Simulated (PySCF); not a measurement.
Gas-phase reaction: GeHCl3 + 2 H + GeHCl = 2 GeH2Cl2

Method: PySCF energies (xtb for GFN2) plus ideal-gas RRHO corrections (1 bar). † marks an energy on the PBE0/def2-TZVP geometry and frequencies; other levels use their own. MP2 and CCSD(T) freeze the core. 6-31G* has spherical d functions here. Open shells (unrestricted): H (multiplicity 2); the rest are closed-shell singlets. GFN2 has no spin-polarisation term. B3LYP is the form with VWN-RPA correlation. Ge: all electrons, no relativistic terms. GeHCl: computed as isolated molecules; such fragments, hydroxides, amides, oligomers or adducts are transient or little studied in the gas. MP2 isn't extrapolated to the basis-set limit; its ΔH°(298 K) is -529.5 kJ in def2-SVP and -547.8 kJ in def2-TZVPP. CCSD(T) isn't extrapolated to the basis-set limit; its ΔH°(298 K) is -538.5 kJ in def2-SVP and -560.9 kJ in def2-TZVPP. The harmonic model lacks anharmonicity and excited electronic states, which grow with temperature; levels with a mode under 35 cm⁻¹ are left out.

```json
[
 {"level": "B3LYP/def2-TZVP†", "ΔE electronic, kJ": "-573", "ΔH°(298 K), kJ": "-538", "ΔS°(298 K), J/K": "-222", "ΔG°(800 K), kJ": "-354"},
 {"level": "CCSD(T)/def2-SVP†", "ΔE electronic, kJ": "-574", "ΔH°(298 K), kJ": "-538", "ΔS°(298 K), J/K": "-222", "ΔG°(800 K), kJ": "-355"},
 {"level": "GFN2-xTB", "ΔE electronic, kJ": "-574", "ΔH°(298 K), kJ": "-542", "ΔS°(298 K), J/K": "-223", "ΔG°(800 K), kJ": "-357"},
 {"level": "HF/6-31G*", "ΔE electronic, kJ": "-490", "ΔH°(298 K), kJ": "-452", "ΔS°(298 K), J/K": "-222", "ΔG°(800 K), kJ": "-267"},
 {"level": "HF/def2-TZVP†", "ΔE electronic, kJ": "-493", "ΔH°(298 K), kJ": "-458", "ΔS°(298 K), J/K": "-222", "ΔG°(800 K), kJ": "-274"},
 {"level": "MP2/def2-SVP†", "ΔE electronic, kJ": "-565", "ΔH°(298 K), kJ": "-530", "ΔS°(298 K), J/K": "-222", "ΔG°(800 K), kJ": "-346"},
 {"level": "MP2/def2-TZVPP†", "ΔE electronic, kJ": "-583", "ΔH°(298 K), kJ": "-548", "ΔS°(298 K), J/K": "-222", "ΔG°(800 K), kJ": "-364"},
 {"level": "PBE0/def2-TZVP", "ΔE electronic, kJ": "-575", "ΔH°(298 K), kJ": "-540", "ΔS°(298 K), J/K": "-222", "ΔG°(800 K), kJ": "-356"},
 {"level": "ωB97M-V/def2-TZVP†", "ΔE electronic, kJ": "-581", "ΔH°(298 K), kJ": "-545", "ΔS°(298 K), J/K": "-222", "ΔG°(800 K), kJ": "-361"},
 {"level": "ωB97X-V/def2-TZVP†", "ΔE electronic, kJ": "-595", "ΔH°(298 K), kJ": "-559", "ΔS°(298 K), J/K": "-222", "ΔG°(800 K), kJ": "-375"}
]
```
ΔH° is lowest at ωB97X-V/def2-TZVP† and highest at HF/6-31G*. No reference value is set beside these.
